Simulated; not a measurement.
## TlBiO3 (model cell, started as cubic perovskite with Bi in the octahedra): a soft mode frozen in

Which phase does TlBiO3 (model cell, started as cubic perovskite with Bi in the octahedra) fall into along its unstable mode, and how much energy does it gain?

Method: DFT PBEsol, scalar-relativistic, plane waves, PAW; PAW set soft_1.

The structure was built from a prototype and need not be the compound's stable phase.

## (1) The structure

Symmetry: Pm-3m, No. 221, cubic system. Conventional cell: a = 4.242 Å, b = 4.242 Å, c = 4.242 Å, α = 90.00°, β = 90.00°, γ = 90.00°. Tl has 12 O at 3.00 Å nearest. Nearest to Bi lie 6 O at 2.12 Å. Nearest to O lie 2 Bi at 2.12 Å. Farther neighbours and most contacts between anions are not listed.

## (2) The dispersion

The cell comes from relaxations at this level that are not shown. Stability and thermal properties need the whole zone. Linear response on a 4×4×4 q mesh gives force constants as far as a supercell of that size would.

Contents of input.yaml:

```yaml
crystal:
  lattice:
    - [4.2417336508, 0.0, 0.0]
    - [0.0, 4.2417336508, 0.0]
    - [0.0, 0.0, 4.2417336508]
  atoms:
    - { symbol: Tl, position: [0.0, 0.0, 0.0] }
    - { symbol: Bi, position: [0.5, 0.5, 0.5] }
    - { symbol: O, position: [0.5, 0.5, 0.0] }
    - { symbol: O, position: [0.5, 0.0, 0.5] }
    - { symbol: O, position: [0.0, 0.5, 0.5] }
kpoints:
  mp_grid: { grid: [8, 8, 8] }
hamiltonian:
  xc: pbesol
  pseudopotentials: { kind: paw, paw: { folder: soft_1 }, xc_functional: pbe }
scf:
  occupations: { method: methfessel_paxton, width: 0.2 }
output:
  eigenvalues: true
phonons:
  method: dfpt
  qmesh: [4, 4, 4]
  temperatures: { t_max: 1000, t_step: 50 }
  qpath:
    path:
      - [[0.0, 0.0, 0.0], [0.0, 0.5, 0.0], [0.5, 0.5, 0.0], [0.0, 0.0, 0.0], [0.5, 0.5, 0.5], [0.0, 0.5, 0.0]]
      - [[0.5, 0.5, 0.5], [0.5, 0.5, 0.0]]
    npoints: 10
```

On the command line:

```bash
dft run input.yaml --threads 4 --pin off --max-ram 16384MiB --backend cpu --events-out ev --progress --plain --runs-dir out
```

Numbers of over 12 decimals in the logs are rounded to 6 here.

What it wrote:

```text
Engine: dft, aarch64-unknown-linux-gnu
Pseudopotentials: kind: paw
Pseudopotential: Tl, paw, valence charge 13, recommended cutoff 420 eV (normal), soft_1/Tl.paw
Pseudopotential: Bi, paw, valence charge 15, recommended cutoff 420 eV (normal), soft_1/Bi.paw
Pseudopotential: O, paw, valence charge 6, recommended cutoff 420 eV (normal), soft_1/O.paw
Functional definition: PBEsol
  exchange = pbesol_x
  correlation = pbesol_c
Crystal: 5 atoms, lattice volume = 76.319 Å³
Basis set: ecut = 420 eV, 1503 PW (Γ), exchange–correlation on 60×60×60 points (8 copies of the dense FFT grid, shifted against one another)
Bands: 28, of which v1, the nominal top of the filled ones, is band 23 counted from 1 (22 counted from 0)
Symmetry: 48 space group operations
k-points: 35 of 512
Non-local potential: Tl, projectors of the file, l = 0: 2, l = 1: 2, l = 2: 2, l = 3: 1
Non-local potential: Bi, projectors of the file, l = 0: 2, l = 1: 2, l = 2: 2, l = 3: 1
Non-local potential: O, projectors of the file, l = 0: 2, l = 1: 2, l = 2: 1
PAW form: soft (Blöchl's): semilocal exchange-correlation on the pseudo side does not see the compensation charge
PAW frozen core: Tl, regenerated for the run's functional, and the local potential with it (the file was generated under x = pbe(κ = 0.804, μ = 0.219515), c = pbe(β = 0.066725))
PAW frozen core: Bi, regenerated for the run's functional, and the local potential with it (the file was generated under x = pbe(κ = 0.804, μ = 0.219515), c = pbe(β = 0.066725))
PAW frozen core: O, regenerated for the run's functional, and the local potential with it (the file was generated under x = pbe(κ = 0.804, μ = 0.219515), c = pbe(β = 0.066725))
PAW one-centre angular grid: Tl, 590 points (default); XC on 64 Gauss nodes
PAW one-centre angular grid: Bi, 590 points (default); XC on 64 Gauss nodes
PAW one-centre angular grid: O, 110 points (default); XC on 64 Gauss nodes
Initial density: superposition of atomic densities (chi_scale 0.1, normalization cell, long waves kept (reshape's long-wave potential 0.04 eV rms))
Initial wavefunctions: pseudopotential atomic-orbital guess
Functional: x = pbesol(κ = 0.804, μ = 0.123457), c = pbesol(β = 0.046)
SCF iter   1: F=—  HF=-25221.870294 eV  |F-HF|=—  |Δ(HF+E_count)|=         —  Δρ=6.17e-2  dr2=3.42e0  ethr=3.10e-3  ⟨swp⟩=5.6  Hψ=4224  notcnv=0
preconditioner: auto → Kerker (q_TF=auto, 2.508 Å⁻¹)  [metal: Δε(μ)=0.008 eV  Ē_g=15.964 eV  σ=0.200 eV  W_gap=0.03  n_scr=18 (ndim 8)  ℏωp=28.8 eV  f_vac=0.000  D(μ)=2.07/eV (n_scr^D=18)]
SCF iter   2: F=—  HF=-25221.174797 eV  |F-HF|=—  |Δ(HF+E_count)|=   6.95e-1  S|Δr|=    0.00e0  Δρ=3.34e-2  dr2=1.39e0  ethr=3.10e-3  ⟨swp⟩=2.1  Hψ=1915  notcnv=0  defer=28
SCF iter   3: F=—  HF=-25220.726932 eV  |F-HF|=—  |Δ(HF+E_count)|=   4.48e-1  S|Δr|=    0.00e0  Δρ=8.34e-3  dr2=1.50e-1  ethr=3.03e-3  ⟨swp⟩=2.3  Hψ=1657  notcnv=0  defer=28
SCF iter   4: F=—  HF=-25220.670294 eV  |F-HF|=—  |Δ(HF+E_count)|=   5.66e-2  S|Δr|=    0.00e0  Δρ=2.47e-3  dr2=1.15e-2  ethr=3.27e-4  ⟨swp⟩=1.4  Hψ=1268  notcnv=0  defer=23
SCF iter   5: F=—  HF=-25220.667383 eV  |F-HF|=—  |Δ(HF+E_count)|=   2.91e-3  S|Δr|=    0.00e0  Δρ=8.15e-4  dr2=6.34e-4  ethr=2.50e-5  ⟨swp⟩=2.2  Hψ=1406  notcnv=0  defer=23
SCF iter   6: F=—  HF=-25220.667471 eV  |F-HF|=—  |Δ(HF+E_count)|=   8.79e-5  S|Δr|=    0.00e0  Δρ=2.07e-4  dr2=3.28e-5  ethr=1.38e-6  ⟨swp⟩=2.3  Hψ=1441  notcnv=0  defer=23
SCF iter   7: F=—  HF=-25220.667495 eV  |F-HF|=—  |Δ(HF+E_count)|=   2.43e-5  S|Δr|=    0.00e0  Δρ=5.15e-5  dr2=2.26e-6  ethr=7.14e-8  ⟨swp⟩=2.4  Hψ=1563  notcnv=0  defer=23
SCF iter   8: F=—  HF=-25220.667499 eV  |F-HF|=—  |Δ(HF+E_count)|=   3.25e-6  S|Δr|=    0.00e0  Δρ=1.48e-5  dr2=1.97e-7  ethr=4.91e-9  ⟨swp⟩=2.0  Hψ=1449  notcnv=0  defer=24
SCF iter   9: F=—  HF=-25220.667499 eV  |F-HF|=—  |Δ(HF+E_count)|=   1.34e-7  S|Δr|=    0.00e0  Δρ=2.84e-6  dr2=4.30e-9  ethr=4.28e-10  ⟨swp⟩=2.5  Hψ=1670  notcnv=0  defer=24
SCF iter  10: F=—  HF=-25220.667499 eV  |F-HF|=—  |Δ(HF+E_count)|=  4.18e-10  S|Δr|=    0.00e0  Δρ=6.29e-7  dr2=3.01e-10  ethr=9.35e-12  ⟨swp⟩=2.0  Hψ=1722  notcnv=0  defer=24
SCF iter  11: F=-25220.667499 eV  HF=-25220.667499 eV  |F-HF|=7.28e-12  |Δ(HF+E_count)|=  9.46e-11  S|Δr|=    0.00e0  Δρ=1.44e-7  dr2=8.43e-12  ethr=1.00e-12  ⟨swp⟩=9.1  Hψ=5712  notcnv=0
SCF 1 converged in 11 iterations: F = -25220.667499 eV  dr2 = 8.43e-12
  greatest PAW one-centre occupation: 0.993 electrons in one spin orbital (limit 2), on the Bi atom at site 1 (counted from 0), in its partial waves of l = 2
Initial density: read from a saved state, or passed on in memory by an earlier SCF of this step, an earlier step, the calling program or the single point that the run made first
iter 1 solved again at ethr=1.03e-7 eV; its pass at ethr=3.10e-3 eV (dr2=4.76e-5 eV) is discarded
SCF iter   1: F=—  HF=-25220.667504 eV  |F-HF|=—  |Δ(HF+E_count)|=         —  Δρ=6.29e-7  dr2=2.50e-10  ethr=1.03e-7  ⟨swp⟩=3.5  Hψ=7012  notcnv=0
eigensolver tolerance schedule: the retry pair's looser diagonalisation over-reported the residual by 190386.26 of it (diagonalisation noise at an unbounded share of the residual, at the tolerance the schedule requests for it); recorded, not acted on — ethr = c·dr2/N_el stays at c = 1.0e-1
preconditioner: auto → Kerker (q_TF=auto, 2.508 Å⁻¹)  [metal: Δε(μ)=0.078 eV  Ē_g=15.867 eV  σ=0.200 eV  W_gap=0.32  n_scr=18 (ndim 8)  ℏωp=28.8 eV  f_vac=0.001  D(μ)=2.26/eV (n_scr^D=18)]
SCF iter   2: F=—  HF=-25220.667499 eV  |F-HF|=—  |Δ(HF+E_count)|=   5.79e-6  S|Δr|=    0.00e0  Δρ=3.84e-7  dr2=6.43e-11  ethr=1.00e-12  ⟨swp⟩=4.0  Hψ=2760  notcnv=0
SCF iter   3: F=—  HF=-25220.667499 eV  |F-HF|=—  |Δ(HF+E_count)|=  1.82e-11  S|Δr|=    0.00e0  Δρ=2.46e-7  dr2=2.66e-11  ethr=1.00e-12  ⟨swp⟩=1.0  Hψ=980  notcnv=0
SCF iter   4: F=-25220.667499 eV  HF=-25220.667499 eV  |F-HF|=1.09e-11  |Δ(HF+E_count)|=  3.64e-12  S|Δr|=    0.00e0  Δρ=3.33e-8  dr2=6.89e-13  ethr=1.00e-12  ⟨swp⟩=2.7  Hψ=3127  notcnv=0
SCF 2 converged in 4 iterations: F = -25220.667499 eV  dr2 = 6.89e-13
phonons: the bands overlap, so this run is a metal and interpolates without the dipole-dipole term. If the crystal is really an insulator or semiconductor, its LO-TO splitting is missing
NSCF: frozen V_eff on 35 k-points
WARN: eigensolver did not converge in 3 slots of this pass, the one above among them; of largest residual over every band (k=1): 1 band(s) unlocked (lowest unlocked band 27, counted from 0; max residual 8.22e-5 eV among the unlocked bands, 8.22e-5 eV over every band); of lowest unlocked band (k=1): band 27
NSCF: frozen V_eff on 125 k-points
DFPT response loops at q = (0, 0, 0) (fractional): preconditioner auto → Kerker (q_TF=auto, 2.508 Å⁻¹) (partly filled bands, converged f_vac=0.001); β = 1.00, the filter's whole step (`scf.mixing.beta` (0.50) is not read by the response loops under this deck's `scf.mixing.preconditioner`; to damp them name `kerker` or `kerker_dos`, under which they read `scf.mixing.beta`, and type it under 1.00, their step now; both keys bind the ground state too); Broyden in place of MSR1
NSCF: frozen V_eff on 400 k-points
DFPT response loops at q = (0, 0, 0.25) (fractional): mixed as the last ones told, above
NSCF: frozen V_eff on 250 k-points
DFPT response loops at q = (0, 0, -0.5) (fractional): mixed as the last ones told, above
NSCF: frozen V_eff on 640 k-points
DFPT response loops at q = (0, 0.25, 0.25) (fractional): mixed as the last ones told, above
NSCF: frozen V_eff on 400 k-points
DFPT response loops at q = (0, 0.25, -0.5) (fractional): mixed as the last ones told, above
NSCF: frozen V_eff on 250 k-points
DFPT response loops at q = (0, -0.5, -0.5) (fractional): mixed as the last ones told, above
NSCF: frozen V_eff on 1024 k-points
DFPT response loops at q = (0.25, 0.25, 0.25) (fractional): mixed as the last ones told, above
NSCF: frozen V_eff on 640 k-points
DFPT response loops at q = (0.25, 0.25, -0.5) (fractional): mixed as the last ones told, above
NSCF: frozen V_eff on 400 k-points
DFPT response loops at q = (0.25, -0.5, -0.5) (fractional): mixed as the last ones told, above
NSCF: frozen V_eff on 250 k-points
DFPT response loops at q = (-0.5, -0.5, -0.5) (fractional): mixed as the last ones told, above
SCF converged after 11 iterations
Stability not checked: this state was not tested for a lower state beside it, because cold or Methfessel-Paxton smearing, or corrected tetrahedra, fill the levels in a way that the test cannot read (fill_not_monotonic; see scf.lower_state_search)
Free energy (F): -25220.667499 eV
Harris-Foulkes:  -25220.667499 eV  (|F-HF|=7.28e-12)
Internal energy: -25220.665262 eV  (E = F + TS)
E sigma→0 (E₀):  -25220.666939 eV
Entropy (-TS):   -0.002237 eV (-0.447 meV/atom)
Fermi energy:    8.908278 eV
--- Per-component energies (eV) ---
  E_band       = -64.580899
  E_kinetic    = 1020.264359
  E_local      = -2925.656047  (includes V_loc(G=0)·N_el)
  E_nonlocal   = 891.088571
  E_hartree    = 1069.806802
  E_xc         = -543.535742
  E_vxc        = -522.337633  (∫ρ·V_xc dr)
  E_paw        = -21020.151118  (= ΣΔE_a)
  E_vpaw       = -667.556266  (= ΣTr[D̂ρ^β])
  E_aug_tail   = 0.002501  (compensation charges beyond the density's cutoff)
  E_ewald      = -3712.718578
  E_core_change = 0.233991  (= ΣΔE_core)
  E_smearing   = -0.002237  (= −TS)
  E_closure    = 0.000000  (closes the sum)
  Σ components = -25220.667499   (vs F -25220.667499, Δ=0.00e0)
--- Band table (eV; the first three rows and the last of 35) ---
  k-point 0: bands = [... 19 lower, 7.2419, 7.2419, 7.5593, 7.5593, 7.5593, 16.7510, 16.7510, 16.7510, ... 1 higher]
  k-point 1: bands = [... 19 lower, 7.2432, 7.5463, 7.5573, 7.5573, 7.6536, 15.9492, 16.6313, 16.6313, ... 1 higher]
  k-point 2: bands = [... 19 lower, 7.2251, 7.5140, 7.5687, 7.5687, 8.5527, 14.5991, 16.3423, 16.3423, ... 1 higher]
  k-point 34: bands = [... 19 lower, 7.4850, 8.4467, 8.4467, 8.4467, 13.7794, 13.9993, 13.9993, 13.9993, ... 1 higher]
--- Phonons (Γ-DFPT): 4 representative perturbations + reference (Σ response iterations 12) ---
  ASR residual: 3.240e-5 → 0.000e0 eV/Å²; symmetrization residual: 1.128e-5 eV/Å²
  ASR residual per site (eV/Å²): 3.24e-5 2.38e-7 9.53e-6 9.53e-6 9.53e-6
  Γ frequencies (cm⁻¹): -32.76 -32.76 -32.76 0.00 0.00 0.00 116.84 116.84 116.84 156.32 156.32 156.32 534.25 534.25 534.25
--- Phonons (arbitrary-q DFPT): 10 irreducible q on the 4×4×4 mesh ---
  q = [0.0000, 0.0000, 0.0000] (star 1, of the zone-centre solve; hermiticity 1.44e-6, symmetrization 2.56e-12): -32.76 -32.76 -32.76 -0.00 0.00 0.00 116.84 116.84 116.84 156.32 156.32 156.32 534.25 534.25 534.25
  q = [0.0000, 0.0000, 0.2500] (star 6, 9 solved perturbations in 1560 linear systems a pass and spin channel, the states on 200 of 512 k-point pairs; hermiticity 1.33e-6, symmetrization 8.23e-13): -16.61 15.64 15.64 50.29 50.29 63.36 126.15 126.15 132.12 157.95 157.95 159.48 521.88 537.62 537.62
  q = [0.0000, 0.0000, -0.5000] (star 3, 9 solved perturbations in 975 linear systems a pass and spin channel, the states on 125 of 512 k-point pairs; hermiticity 1.11e-6, symmetrization 1.56e-12): 26.66 26.66 68.29 70.48 70.48 81.10 139.20 139.20 152.58 152.58 158.96 162.84 519.53 537.77 537.77
  q = [0.0000, 0.2500, 0.2500] (star 12, 9 solved perturbations in 2460 linear systems a pass and spin channel, the states on 320 of 512 k-point pairs; hermiticity 1.00e-6, symmetrization 4.12e-14): -34.39 27.42 49.35 57.92 70.63 104.57 130.25 133.24 138.76 156.52 161.11 177.59 508.46 541.04 544.04
  q = [0.0000, 0.2500, -0.5000] (star 12, 15 solved perturbations on 200 of 512 k-point pairs; hermiticity 7.85e-7, symmetrization 1.82e-14): -34.22 32.52 43.90 55.41 82.74 115.39 117.88 152.71 159.90 161.92 168.54 185.58 502.51 535.57 542.44
  q = [0.0000, -0.5000, -0.5000] (star 3, 9 solved perturbations in 975 linear systems a pass and spin channel, the states on 125 of 512 k-point pairs; hermiticity 1.02e-6, symmetrization 1.78e-13): -77.53 16.33 16.33 34.94 91.19 130.04 130.04 165.40 165.40 176.42 193.62 193.62 505.46 506.59 545.66
  q = [0.2500, 0.2500, 0.2500] (star 8, 4 solved perturbations in 1376 linear systems a pass and spin channel, the states on 512 of 512 k-point pairs; hermiticity 4.87e-7, symmetrization 1.23e-12): -7.01 -7.01 43.17 66.75 66.75 102.55 137.87 142.21 150.78 150.78 180.57 180.57 511.62 511.62 558.47
  q = [0.2500, 0.2500, -0.5000] (star 12, 9 solved perturbations in 2460 linear systems a pass and spin channel, the states on 320 of 512 k-point pairs; hermiticity 8.12e-7, symmetrization 4.77e-13): -26.43 27.40 35.41 59.21 60.38 87.20 143.24 150.56 153.83 182.20 186.99 187.02 501.89 513.88 548.96
  q = [0.2500, -0.5000, -0.5000] (star 6, 9 solved perturbations in 1560 linear systems a pass and spin channel, the states on 200 of 512 k-point pairs; hermiticity 8.34e-7, symmetrization 1.82e-13): -77.08 21.46 21.46 32.67 66.28 66.28 145.91 172.87 180.83 180.83 196.73 196.73 504.63 505.49 541.23
  q = [-0.5000, -0.5000, -0.5000] (star 1, 4 solved perturbations in 350 linear systems a pass and spin channel, the states on 125 of 512 k-point pairs; hermiticity 6.36e-7, symmetrization 1.26e-12): -78.91 -78.91 -78.91 31.07 31.07 31.07 184.93 184.93 184.93 199.08 199.08 199.08 504.08 504.08 546.19
  sum rule: each row above includes the acoustic sum rule's correction from the zone centre's row sums; it moved no ω² by more than (0.40 cm⁻¹)²
  mesh force constants: q→R imaginary residual 1.12e-18; ASR residual 3.240e-5 → 0.000e0 eV/Å²; symmetrization residual 1.599e-14 eV/Å²
  interpolated dispersion: 62 rows × 15 modes
  density of states and harmonic sums: on the 16×16×16 q-mesh, interpolated from the force constants of a 4×4×4 supercell (no non-analytic term)
  largest difference from the sums on the solved wave vectors: F 3.29e-2 eV, S 4.06e-5 and C_V 7.71e-6 eV/K
  zero-point energy: 0.174052 eV/cell   skipped modes (ω ≤ 0): 203, of them read as no rigid motion or as one in doubt: 200 (1.097e0 modes/cell left out, lowest -78.91 cm⁻¹)   left out of the sums: 7.32e-2 of the cell's modes: C_V's classical limit lies that fraction below 3 k_B per atom; for a crystal, a wire or a layer, F and S can be off by more, and a phonons.interpolated_qmesh denser along its periods is the remedy for the sampling
```

Run time: 14 min. Hardware: 4 threads of Arm Neoverse V1, shared host; peak memory 2.6 GiB; 56 min of CPU time.

In the SCF lines HF is the Harris–Foulkes energy and dr2 the Hartree energy of the density residual, in eV; the loop may stop once dr2 is under the threshold and the program's other checks hold. Hψ counts applications of the Hamiltonian.

This step gave:

- volume per atom: 15.26 Å³
- gap on the k-mesh: 0 eV
- sum-rule residual before enforcement: 3.24e-5 eV/Å²
- lowest frequency on the path: -78.91 cm⁻¹
- point group: m-3m
- highest frequency on the path or at a solved wavevector: 559.1 cm⁻¹
- highest optical mode at the zone centre (no LO-TO term): 534.2 cm⁻¹
- lowest optical zone-centre mode: -32.76 cm⁻¹
- lowest mode on the q mesh (acoustic modes at Γ apart): -78.91 cm⁻¹

Frequencies (cm⁻¹) solved at each irreducible wavevector; negative means imaginary. Frequencies by wavevector, by row:

```tsv
q in reciprocal lattice units	star	mode 1	mode 2	mode 3	mode 4	mode 13	mode 14	mode 15
0 0 0	1	-32.8	-32.8	-32.8	0	534.2	534.2	534.2
0 0 0.25	6	-16.6	15.6	15.6	50.3	521.9	537.6	537.6
0 0 -0.5	3	26.7	26.7	68.3	70.5	519.5	537.8	537.8
0 0.25 0.25	12	-34.4	27.4	49.4	57.9	508.5	541	544
0 0.25 -0.5	12	-34.2	32.5	43.9	55.4	502.5	535.6	542.4
0 -0.5 -0.5	3	-77.5	16.3	16.3	34.9	505.5	506.6	545.7
0.25 0.25 0.25	8	-7	-7	43.2	66.8	511.6	511.6	558.5
0.25 0.25 -0.5	12	-26.4	27.4	35.4	59.2	501.9	513.9	549
0.25 -0.5 -0.5	6	-77.1	21.5	21.5	32.7	504.6	505.5	541.2
-0.5 -0.5 -0.5	1	-78.9	-78.9	-78.9	31.1	504.1	504.1	546.2
```

Interpolated from a 4×4×4 q mesh. Phonon branches along the path, in cm⁻¹:

```tsv
point	branch 1	branch 2	branch 3	branch 4	branch 12	branch 13	branch 14	branch 15
Γ	-33	-33	-33	0	156	534	534	534
halfway	-17	16	16	50	160	522	538	538
X	27	27	68	70	163	520	538	538
halfway	-34	32	44	55	186	502	536	542
M	-78	16	16	35	194	506	507	546
halfway	-34	27	49	58	178	508	541	544
Γ	-33	-33	-33	0	156	534	534	534
halfway	-7	-7	43	67	181	512	512	558
R	-79	-79	-79	31	199	504	504	546
halfway	-26	27	35	59	187	502	514	549
X	27	27	68	70	163	520	538	538
jump to R	-79	-79	-79	31	199	504	504	546
halfway	-77	22	22	33	197	505	506	541
M	-78	16	16	35	194	506	507	546
```

Symmetry leaves 10 wavevectors to solve. The lowest mode among them, the acoustic zeros apart, lies at q = (-0.5, -0.5, -0.5) and is imaginary, 78.9i cm⁻¹, so the energy falls along it.

## (3) The mode frozen in, largest atomic shift 0 Å

The mode followed lies at q = (-0.5, -0.5, -0.5) with frequency 78.9i cm⁻¹ and is 3-fold degenerate, the softest among the wavevectors solved. At small amplitude the distorted cell has space group no. 74 by a symmetry search on the positions. The undistorted cell that holds it gives the zero of energy on the same k mesh.

System of this step: TlBiO3 (model cell, started as cubic perovskite with Bi in the octahedra). Symmetry: Pm-3m, No. 221, cubic system. The conventional cell has a = 4.242 Å, b = 4.242 Å, c = 4.242 Å, α = 90.00°, β = 90.00°, γ = 90.00°. Tl has 12 O at 3.00 Å nearest. Nearest to Bi lie 6 O at 2.12 Å. Nearest to O lie 2 Bi at 2.12 Å. Farther neighbours and most contacts between anions are not listed.

input.yaml, the sections that differ from step 2:

```yaml
crystal:
  lattice:
    - [4.2417336508, 4.2417336508, 0.0]
    - [4.2417336508, 0.0, 4.2417336508]
    - [4.2417336508, 0.0, -4.2417336508]
  atoms:
    - { symbol: Tl, position: [0.0, 0.0, 0.0] }
    - { symbol: Tl, position: [0.0, 0.5, 0.5] }
    - { symbol: Bi, position: [0.5, 0.25, 0.75] }
    - { symbol: Bi, position: [0.5, 0.75, 0.25] }
    - { symbol: O, position: [0.5, 0.0, 0.0] }
    - { symbol: O, position: [0.5, 0.5, 0.5] }
    - { symbol: O, position: [0.0, 0.5, 0.0] }
    - { symbol: O, position: [0.0, 0.0, 0.5] }
    - { symbol: O, position: [0.5, 0.0, 0.5] }
    - { symbol: O, position: [0.5, 0.5, 0.0] }
output:
  forces: true
  stress: true
  eigenvalues: true
# kpoints, hamiltonian, scf: as in step 2
# phonons: removed
```

What it wrote:

```text
[...]
Crystal: 10 atoms, lattice volume = 152.637 Å³
Basis set: ecut = 420 eV, 2975 PW (Γ), exchange–correlation on 90×90×90 points (8 copies of the dense FFT grid, shifted against one another)
Bands: 56, of which v1, the nominal top of the filled ones, is band 46 counted from 1 (45 counted from 0)
Symmetry: 96 space group operations
[...]
k-points: 29 of 512
[...]
k-point 0: bands = [... 42 lower, 7.5544, 7.5544, 8.4417, 8.4417, 8.4417, 13.7664, 13.9899, 13.9899, ... 6 higher]
  k-point 1: bands = [... 42 lower, 7.5422, 7.5854, 8.3742, 8.3742, 8.4041, 12.8711, 14.2352, 14.2352, ... 6 higher]
  k-point 2: bands = [... 42 lower, 7.6738, 8.1889, 8.2392, 8.2392, 8.2993, 11.8061, 14.5466, 14.7682, ... 6 higher]
  k-point 28: bands = [... 42 lower, 8.0679, 8.0679, 9.0422, 9.0422, 10.8348, 10.8348, 13.6413, 13.6413, ... 6 higher]
[key lines of the parts left out:]
SCF converged after 9 iterations
Free energy (F): -50441.338738 eV
Fermi energy:    8.940197 eV
P = ⅓ Tr σ = -0.0389 GPa (-0.389 kbar)
```

The job ended after 4.3 s (4 threads; peak memory 0.62 GiB; 16 s of CPU time).

Numbers from this step:

* pressure: -0.03891 GPa
* energy from the undistorted cell: 0 meV/atom

The run ends at a pressure of -0.04 GPa.

(Continued in part 2 of 3.)

[Logs are printed without paths, hosts, clocks, repeated set-up lines and the standing remarks that a program may print on its own settings, such as how far it seeks lower states.]

[Hosts, paths, dates, database ids (printed as entryN), source tags and the programs' standing remarks are cut or masked in the printed files.]
